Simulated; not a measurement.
Breaking a bond: GaBe (anion, charge -1), lowest triplet found (which spin is the ground state isn't settled by this scan).

- UHF/aug-cc-pVDZ
- NEVPT4(SD) = unnamed code with FIC NEVPT4(SD) on CASSCF(6,8)/aug-cc-pVDZ, cores with 3d frozen
- CASSCF(6,8)/aug-cc-pVDZ

Total energies in hartree (comparable only within one method and basis):

```csv
R / Å,UHF,NEVPT4(SD),"CASSCF(6,8)"
1.57,-1937.65690,-1937.76129,-1937.70005
1.71,-1937.72207,-1937.82706,-1937.76570
1.82,-1937.75398,-1937.86002,-1937.79854
1.88,-1937.76616,-1937.87291,-1937.81136
1.97,-1937.77912,-1937.88705,-1937.82541
2.07,-1937.78781,-1937.89710,-1937.83538
2.14,-1937.79123,-1937.90145,-1937.83970
2.21,-1937.79302,-1937.90412,-1937.84234
2.25,-1937.79347,-1937.90503,-1937.84325
2.34,-1937.79334,-1937.90581,-1937.84404
2.48,-1937.79112,-1937.90454,-1937.84285
2.61,-1937.78804,—,—
2.76,-1937.78658,—,—
2.93,-1937.78468,—,—
```

Dashes: no converged value, or the column stops at the first point that the program doubted or that broke a chosen test of continuity, which isn't proof of a fault.

The scan ran from 1.57 to 7.41 Å; beyond the distances shown full CI changes its symmetry label. The unrestricted solution behind UHF changes between 2.61 and 2.76 Å, which can leave a kink. The unrestricted determinant behind UHF is spin-contaminated at 1.57 to 2.93 Å (<S²> up to 2.8, against 2.00 for a pure triplet). Where the anion isn't bound against loss of the electron, the finite basis alone holds it. The natural occupations jump between 2.61 and 2.76 Å in the active space behind NEVPT4(SD), CASSCF(6,8).
